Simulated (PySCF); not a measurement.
Gas-phase reaction: SnH4 + 3 Cl2 = SnHCl3 + 3 HCl

Computed with PySCF and rigid-rotor harmonic-oscillator thermochemistry at 1 bar. † marks an energy on the PBE0/def2-TZVP geometry and frequencies; other levels use their own. MP2 freezes the core. All species are closed-shell singlets. Sn: scalar-relativistic def2 core potential, no spin-orbit coupling. SnHCl3: computed as isolated molecules; such fragments, hydroxides, amides, oligomers or adducts are transient or little studied in the gas. MP2 isn't extrapolated to the basis-set limit.

PBE0/def2-SVP† gives ΔH°(298 K) = -794 kJ.

Q: What do MP2/def2-TZVPP†, PBE/def2-TZVP†, PBE/def2-SVP give?

A: MP2/def2-TZVPP†: -820 kJ; PBE/def2-TZVP†: -713 kJ; PBE/def2-SVP: -747 kJ. For scale, ΔH°(298 K) is -794 kJ at this level, -755 kJ at ωB97M-V/def2-TZVP†, and runs from -862 to -492 kJ over the 18 levels computed.
